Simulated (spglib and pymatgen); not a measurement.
TlCdI3 in Pnma

Space group Pnma (No. 62); a = 10.396 Å, b = 4.497 Å, c = 16.638 Å, α = β = γ = 90.00°

```csv
atom,site,symmetry,x,y,z
Tl,4c,.m.,0.0474,0.7500,0.3246
Cd,4c,.m.,0.1678,0.2500,0.0540
I,4c,.m.,0.0187,0.2500,0.8947
I,4c,.m.,0.1641,0.2500,0.4897
I,4c,.m.,0.2899,0.2500,0.2121
```

### Question
Do the factor-group analysis of the Γ-point phonons.

### Answer
Point group mmm, 20 atoms in the primitive cell, 60 modes. Γ = 10Ag + 5B1g + 10B2g + 5B3g + 5Au + 10B1u + 5B2u + 10B3u. Acoustic: B1u + B2u + B3u. IR active: 9B1u + 4B2u + 9B3u. Raman active: 10Ag + 5B1g + 10B2g + 5B3g. Silent: 5Au. (Labels as in phonopy's character tables, standard setting.)

Structure: Materials Project mp-27252, relaxed with DFT. (spglib and pymatgen; tolerance 0.01 Å.)
